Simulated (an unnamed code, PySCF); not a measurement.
Reaction (SMILES): C[Si](C)(F)F [difluoro(dimethyl)silane] → [CH2][Si](C)(F)F + H atom (the C-H bond at the site shown breaks; other sites are not compared here)
Structures are relaxed separately at B3LYP-D3(BJ)/def2-TZVP in the unnamed code, one conformer each, not searched for the lowest. Frequencies are from the unnamed code or PySCF.

Quantity: bond dissociation energy (0 K, with B3LYP-D3(BJ) harmonic zero-point energies), in kcal/mol. Correlated levels leave the core frozen unless marked. UHF or UKS for open shells. No spin-orbit coupling. No relativistic terms. CBS(X,Y): correlation extrapolated as X^-3; Hartree-Fock from the larger set.

```
level                            program  bond dissociation energy (kcal/mol)
------------------------  --------------  -----------------------------------
revPBE-D3(BJ)/def2-TZVPD  unnamed + dftd3                                 96.4
revPBE-D4/def2-TZVPD     unnamed + dftd4                                 96.5
revPBE/def2-TZVPD                unnamed                                 95.3
r2SCAN-D4/def2-TZVPD     unnamed + dftd4                                 96.0
```

Predict the CCSD(T)/CBS(cc-pV(T+d)Z,cc-pV(Q+d)Z) result (unnamed code).

100.9 kcal/mol, so r2SCAN-D4/def2-TZVPD differs from it by -4.9 kcal/mol.
